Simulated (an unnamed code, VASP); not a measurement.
# Hf2NCl2 (Hf2NCl2 MXene bilayer, AA): VASP beside the unnamed code, part 2 of 2

One calculation is typed for both programs; each brings its own data sets. How far apart do they land? The structure shown is the start of the unnamed-code relaxation below; VASP solves that cell, so the two are compared at the walk's first step.

VASP 6.6.1 and the unnamed code.

So far: The starting structure; the unnamed code: relaxation, LDA.

## (3) VASP: single point, LDA, start cell

Level of this step: LDA, zero-moment start; plane waves and PAW (Cl, Hf_pv, N) (VASP).

The same cell, functional (in two slightly different forms), mesh and smearing now go to VASP, with its own data sets.

Lines of VASP's logs that name or quote its potential files are left out.

File INCAR:

```
SYSTEM = Hf2NCl2
PREC = Accurate
ENCUT = 520
EDIFF = 1E-06
NELM = 200
ISMEAR = -1
SIGMA = 0.05
LREAL = .FALSE.
ALGO = Normal
GGA = CA
NBANDS = 54
ISPIN = 2
MAGMOM = 0 0 0 0 -0 -0 -0 -0 0 0
LASPH = .TRUE.
LMAXMIX = 4
LORBIT = 11
LWAVE = .FALSE.
LCHARG = .FALSE.
ISIF = 2
LDIPOL = .TRUE.
IDIPOL = 3
DIPOL = 0.5 0.5 0.5
LVHAR = .TRUE.
GGA_COMPAT = .FALSE.
NELMDL = -8
KPAR = 2
```

File POSCAR:

```
Hf2NCl2
1.0
    3.2175000000      0.0000000000      0.0000000000
   -1.6087500000      2.7864370000      0.0000000000
    0.0000000000      0.0000000000     61.8260620000
Cl Hf N
4 4 2
Direct
    0.3333332137      0.6666664274      0.3752462837
    0.6666666069      0.3333332137      0.4749296664
    0.3333332137      0.6666664274      0.5250703336
    0.6666666069      0.3333332137      0.6247537163
    0.6666666069      0.3333332137      0.4045539242
    0.3333332137      0.6666664274      0.4456220259
    0.6666666069      0.3333332137      0.5543779741
    0.3333332137      0.6666664274      0.5954460758
    0.0000000000      0.0000000000      0.4250879831
    0.0000000000      0.0000000000      0.5749120331
```

File KPOINTS:

```
Automatic mesh
0
Gamma
12 12 1
0 0 0
```

PAW data sets: Cl, Hf_pv and N (LDA family, release 64).

Launch:

```sh
$ mpirun -np 2 vasp_std
```

Numbers of over 12 decimals in the logs are rounded to 6 here.

Output:

```text
[banner, memory and clock lines left out]
running    2 mpi-ranks, on    1 nodes
 distrk:  each k-point on    1 cores,    2 groups
 distr:  one band on    1 cores,    1 groups

 POSCAR found type information on POSCAR ClHfN
 POSCAR found :  3 types and      10 ions
 LDA part: xc-table for (Slater(with rela. corr.)+CA(PZ))
 , standard interpolation
|                                                                             |
|           W    W    AA    RRRRR   N    N  II  N    N   GGGG   !!!           |
|           W    W   A  A   R    R  NN   N  II  NN   N  G    G  !!!           |
|           W    W  A    A  R    R  N N  N  II  N N  N  G       !!!           |
|           W WW W  AAAAAA  RRRRR   N  N N  II  N  N N  G  GGG   !            |
|           WW  WW  A    A  R   R   N   NN  II  N   NN  G    G                |
|           W    W  A    A  R    R  N    N  II  N    N   GGGG   !!!           |
|                                                                             |
|     One of the lattice vectors is very long (>50 A), but AMIN is rather     |
|     large. This can spoil convergence since charge sloshing might occur     |
|     along the long lattice vector. If problems with convergence are         |
|     observed, try to decrease AMIN to a smaller value (e.g. 0.01).          |
|     Note: This warning only applies if the self-consistency cycle is        |
|     used.                                                                   |
|                                                                             |

 POSCAR, INCAR and KPOINTS ok, starting setup
 FFT: planning ... GRIDC
 FFT: planning ... GRID_SOFT
 FFT: planning ... GRID
 WAVECAR not read
 entering main loop
       N       E                     dE             d eps       ncg     rms          rms(c)
DAV:   1     0.576650905595E+03    0.57665E+03   -0.36569E+04  5064   0.115E+03
DAV:   2    -0.215350019375E+02   -0.59819E+03   -0.58023E+03  5558   0.280E+02
DAV:   3    -0.933497715648E+02   -0.71815E+02   -0.70445E+02  4936   0.861E+01
DAV:   4    -0.958881689454E+02   -0.25384E+01   -0.25089E+01  5308   0.173E+01
DAV:   5    -0.959661579959E+02   -0.77989E-01   -0.77757E-01  5416   0.295E+00
DAV:   6    -0.959689959693E+02   -0.28380E-02   -0.28354E-02  5408   0.594E-01
DAV:   7    -0.959691251924E+02   -0.12922E-03   -0.12919E-03  5464   0.119E-01
DAV:   8    -0.959691318937E+02   -0.67014E-05   -0.67003E-05  5408   0.275E-02    0.963E+01
DAV:   9    -0.880212566235E+02    0.79479E+01   -0.35212E+01  5018   0.211E+01    0.653E+01
DAV:  10    -0.880893474664E+02   -0.68091E-01   -0.73345E+00  4920   0.117E+01    0.578E+00
DAV:  11    -0.877086742344E+02    0.38067E+00   -0.32290E+00  5636   0.889E+00    0.446E+00
DAV:  12    -0.876143072886E+02    0.94367E-01   -0.14246E+00  5294   0.583E+00    0.339E+00
DAV:  13    -0.876010659322E+02    0.13241E-01   -0.73978E-01  5246   0.489E+00    0.147E+00
DAV:  14    -0.875253424917E+02    0.75723E-01   -0.32186E-01  5738   0.316E+00    0.727E-01
[...]
DAV:  25    -0.875223836637E+02   -0.39354E-04   -0.14574E-06  3696   0.403E-03    0.764E-03
DAV:  26    -0.875224018456E+02   -0.18182E-04   -0.58442E-07  3512   0.207E-03    0.673E-03
DAV:  27    -0.875224219209E+02   -0.20075E-04   -0.58617E-07  3324   0.226E-03    0.445E-03
DAV:  28    -0.875224313039E+02   -0.93830E-05   -0.22364E-07  3438   0.150E-03    0.244E-03
DAV:  29    -0.875224341753E+02   -0.28714E-05   -0.72545E-08  3002   0.999E-04    0.136E-03
DAV:  30    -0.875224362553E+02   -0.20800E-05   -0.51056E-08  2848   0.816E-04    0.825E-04
DAV:  31    -0.875224393199E+02   -0.30645E-05   -0.11629E-07  3244   0.840E-04    0.465E-04
DAV:  32    -0.875224398277E+02   -0.50785E-06   -0.20284E-08  2800   0.471E-04
   1 F= -.87522440E+02 E0= -.87510309E+02  d E =-.242612E-01  mag=    -0.0000
```

Hardware: 2 MPI ranks of Intel Xeon Platinum 8488C (Sapphire Rapids), shared host.

From OUTCAR (step 3):

```text
ion  position               nearest neighbor table
   1  0.333  0.667  0.375-   5 2.60   5 2.60   5 2.60
   2  0.667  0.333  0.475-   6 2.60   6 2.60   6 2.60
   3  0.333  0.667  0.525-   7 2.60   7 2.60   7 2.60
   4  0.667  0.333  0.625-   8 2.60   8 2.60   8 2.60
   5  0.667  0.333  0.405-   9 2.25   9 2.25   9 2.25   1 2.60   1 2.60   1 2.60   6 3.15   6 3.15
                             6 3.15
   6  0.333  0.667  0.446-   9 2.25   9 2.25   9 2.25   2 2.60   2 2.60   2 2.60   5 3.15   5 3.15
                             5 3.15
   7  0.667  0.333  0.554-  10 2.25  10 2.25  10 2.25   3 2.60   3 2.60   3 2.60   8 3.15   8 3.15
                             8 3.15
   8  0.333  0.667  0.595-  10 2.25  10 2.25  10 2.25   4 2.60   4 2.60   4 2.60   7 3.15   7 3.15
                             7 3.15
   9  0.000  0.000  0.425-   6 2.25   6 2.25   6 2.25   5 2.25   5 2.25   5 2.25
  10  0.000  0.000  0.575-   8 2.25   8 2.25   8 2.25   7 2.25   7 2.25   7 2.25

  LATTYP: Found a hexagonal cell.
 ALAT       =     3.2175000000
 C/A-ratio  =    19.2155592852

 Subroutine GETGRP returns: Found 12 space group operations
 (whereof 12 operations were pure point group operations)

The static configuration has the point symmetry D_3d.

 Found     19 irreducible k-points:

   k-points           NKPTS =     19   k-points in BZ     NKDIM =     19   number of bands    NBANDS=     54

   dimension x,y,z NGX =    24 NGY =   24 NGZ =  480
   dimension x,y,z NGXF=    48 NGYF=   48 NGZF=  960

   ENCUT  =  520.0 eV  38.22 Ry    6.18 a.u.   5.98  5.98114.96*2*pi/ulx,y,z

   NELECT =      78.0000    total number of electrons

 k-points in reciprocal lattice and weights: Automatic mesh
   0.00000000  0.00000000  0.00000000       0.007
   0.08333333 -0.00000000  0.00000000       0.042
   0.16666667 -0.00000000  0.00000000       0.042
   0.25000000  0.00000000  0.00000000       0.042
   0.33333333  0.00000000  0.00000000       0.042
   0.41666667 -0.00000000  0.00000000       0.042
   0.50000000  0.00000000  0.00000000       0.021
   0.08333333  0.08333333  0.00000000       0.042
   0.16666667  0.08333333  0.00000000       0.083
[...]
0.33333333  0.25000000  0.00000000       0.083
   0.33333333  0.33333333  0.00000000       0.014

 dipolmoment           0.000000      0.000000     -0.000005 electrons x Angstroem

 average (electrostatic) potential at core
       1-102.4525       2-102.4576       3-102.4576       4-102.4526       5 -44.0643
       6 -44.0600       7 -44.0600       8 -44.0644       9 -70.7310      10 -70.7311

 E-fermi :  -0.4448

 spin component 1
 k-point     1 :       0.0000    0.0000    0.0000
  band No.  band energies     occupation
    ...
     38      -1.5625      1.00000
     39      -0.6706      0.98918
     40      -0.6706      0.98918
     41      -0.6648      0.98787
     42      -0.6648      0.98787
     43       0.2604      0.00000
     44       0.2809      0.00000
     45       0.8287      0.00000
     46       1.0354      0.00000
     47       1.4331      0.00000
    ...

 k-point     2 :       0.0833   -0.0000    0.0000
  band No.  band energies     occupation
    ...
     38      -1.4940      1.00000
     39      -1.0608      1.00000
     40      -1.0253      0.99999
     41      -0.4930      0.72360
     42      -0.4866      0.69758
     43       0.4744      0.00000
     44       0.5523      0.00000
     45       0.8554      0.00000
     46       0.9447      0.00000
     47       1.3818      0.00000
    ...

 k-point     3 :       0.1667   -0.0000    0.0000
  band No.  band energies     occupation
    ...
     36      -4.7581      1.00000
     37      -2.0184      1.00000
     38      -1.9659      1.00000
     39      -1.0543      0.99999
     40      -0.9037      0.99990
     41       0.0100      0.00011
     42       0.0175      0.00010
     43       0.3512      0.00000
     44       0.5382      0.00000
     45       0.7475      0.00000
    ...

 k-point     4 :       0.2500    0.0000    0.0000
  band No.  band energies     occupation
    ...
     35      -5.0227      1.00000
     36      -4.9746      1.00000
     37      -2.7381      1.00000
     38      -2.6866      1.00000
     39      -0.4728      0.63629
     40      -0.3236      0.08132
     41       0.2138      0.00000
     42       0.3290      0.00000
     43       0.7256      0.00000
     44       0.7658      0.00000
    ...

 k-point     5 :       0.3333    0.0000    0.0000
  band No.  band energies     occupation
    ...
     34      -5.5211      1.00000
     35      -5.1335      1.00000
     36      -5.0824      1.00000
     37      -3.3192      1.00000
     38      -3.2739      1.00000
     39      -0.0151      0.00018
     40       0.0438      0.00006
     41       0.3068      0.00000
     42       0.4609      0.00000
     43       1.1980      0.00000
    ...

 k-point     6 :       0.4167   -0.0000    0.0000
  band No.  band energies     occupation
    ...
     34      -5.6440      1.00000
     35      -5.1640      1.00000
     36      -5.1114      1.00000
     37      -3.6943      1.00000
     38      -3.6528      1.00000
     39      -0.1904      0.00613
     40      -0.1438      0.00242
     41       1.1652      0.00000
     42       1.3793      0.00000
     43       1.9692      0.00000
    ...

  Total       -2.1434871     -2.1434876    -11.3144174     -0.0000000      0.0000000      0.0000000
  in kB       -6.1957245     -6.1957257    -32.7041910     -0.0000000      0.0000000      0.0000000
  external PRESSURE =     -15.0318804 kB  Pullay stress =       0.0000000 kB

  energy-cutoff  :      520.00
  volume of cell :      554.29
      direct lattice vectors                 reciprocal lattice vectors
     3.217500000  0.000000000  0.000000000     0.310800311  0.179440626  0.000000000
    -1.608750000  2.786437000  0.000000000     0.000000000  0.358881252  0.000000000
     0.000000000  0.000000000 61.826062000     0.000000000  0.000000000  0.016174409

 POSITION                                       TOTAL-FORCE (eV/Angst)
 -----------------------------------------------------------------------------------
      0.00000      1.85762     23.20000         0.000000     -0.000000      0.296582
      1.60875      0.92881     29.36303        -0.000000     -0.000000     -0.265839
      0.00000      1.85762     32.46303        -0.000000      0.000000      0.265839
      1.60875      0.92881     38.62606         0.000000      0.000000     -0.296582
      1.60875      0.92881     25.01198         0.000000      0.000000      1.482462
      0.00000      1.85762     27.55106        -0.000000     -0.000000     -1.501371
      1.60875      0.92881     34.27501         0.000000     -0.000000      1.501371
      0.00000      1.85762     36.81409        -0.000000     -0.000000     -1.482462
      0.00000      0.00000     26.28152        -0.000000      0.000000      0.008700
      0.00000      0.00000     35.54455        -0.000000     -0.000000     -0.008700
 -----------------------------------------------------------------------------------
    total drift:                               -0.000000      0.002295     -0.001189

  FREE ENERGIE OF THE ION-ELECTRON SYSTEM (eV)
  ---------------------------------------------------
  free  energy   TOTEN  =       -87.5224398277 eV

  energy  without entropy=      -87.4981786442  energy(sigma->0) =      -87.51030924

 vacuum level on the upper side and lower side of the slab         3.159         3.159

 total charge
# of ion       s       p       d       tot
------------------------------------------
    1        1.599   3.526   0.000   5.125
    2        1.600   3.523   0.000   5.123
    3        1.600   3.523   0.000   5.123
    4        1.599   3.526   0.000   5.125
    5        0.272   6.463   1.824   8.559
    6        0.272   6.463   1.824   8.559
    7        0.272   6.463   1.824   8.559
    8        0.272   6.463   1.824   8.559
    9        1.222   2.439   0.000   3.662
   10        1.222   2.439   0.000   3.662
--------------------------------------------------
tot          9.929  44.830   7.296  62.056

 magnetization (x)
# of ion       s       p       d       tot
------------------------------------------
    1        0.000   0.000   0.000   0.000
    2        0.000   0.000   0.000   0.000
    3        0.000   0.000   0.000   0.000
    4        0.000   0.000   0.000   0.000
    5       -0.000  -0.000  -0.000  -0.000
    6       -0.000  -0.000  -0.000  -0.000
    7       -0.000  -0.000  -0.000  -0.000
    8       -0.000  -0.000  -0.000  -0.000
    9        0.000   0.000   0.000   0.000
   10        0.000   0.000   0.000   0.000
--------------------------------------------------
tot          0.000   0.000  -0.000  -0.000

[... 2 further parts left out ...]
```

## (4) Comparison

Known differences besides the potentials themselves: the two LDA forms differ slightly; the unnamed code cuts the interaction across the vacuum, VASP repeats the sheet with a dipole correction (LDIPOL); the data sets hold 142 valence electrons in the unnamed code (on its default PAW (the set named soft_2) files) and 78 in VASP; the cutoff is 420 eV in the unnamed code and 520 eV in VASP; VASP's log shows a relativistic correction to its local exchange, the unnamed code's none. Total energies have different zeros and are not compared.

Forces (eV/Å; atoms numbered as in POSCAR):

| atom | unnamed code x, y, z | VASP x, y, z |
| --- | --- | --- |
| Cl1 | 0.000, 0.000, 0.259 | 0.000, 0.000, 0.297 |
| Cl2 | 0.000, 0.000, -0.227 | 0.000, 0.000, -0.266 |
| Cl3 | 0.000, 0.000, 0.227 | 0.000, 0.000, 0.266 |
| Cl4 | 0.000, 0.000, -0.259 | 0.000, 0.000, -0.297 |
| Hf5 | 0.000, 0.000, 1.446 | 0.000, 0.000, 1.482 |
| Hf6 | 0.000, 0.000, -1.465 | 0.000, 0.000, -1.501 |
| Hf7 | 0.000, 0.000, 1.465 | 0.000, 0.000, 1.501 |
| Hf8 | 0.000, 0.000, -1.446 | 0.000, 0.000, -1.482 |
| N9 | 0.000, 0.000, 0.009 | 0.000, 0.000, 0.009 |
| N10 | 0.000, 0.000, -0.009 | 0.000, 0.000, -0.009 |

The forces differ by 19 meV/Å r.m.s., which is 3.5 % of the r.m.s. force of 0.554 eV/Å (both taken over all components). Moments aren't recorded for both runs of this pair, so they may hold unlike magnetic states. Where the cell holds vacuum, a pressure given here is an average over it and none of the material.

## (5) Summary of results

* r.m.s. force difference (single point, LDA, start cell): 3.5 % of the r.m.s. force

In words: The r.m.s. force difference is 3.5 % of the r.m.s. force (single point, LDA, start cell), beyond the 3 % picked in this series as the mark of a large difference. The data sets hold unlike numbers of valence electrons (142 in the unnamed code and 78 in VASP), so part of the differences may come from the potentials. What causes the difference of the single point, LDA, start cell pair stays open here. How closely two codes agree says nothing of how well the functional describes the real material.

[Lines on the potential files, build, host, timing and source positions are cut from VASP's logs without a mark.]

[Logs are printed without paths, hosts, clocks, repeated set-up lines and the standing remarks that a program may print on its own settings, such as how far it seeks lower states.]

[Hosts, paths, dates, database ids (printed as entryN), source tags and the programs' standing remarks are cut or masked in the printed files.]

[VASP runs that did not converge can be left out without a line of their own.]
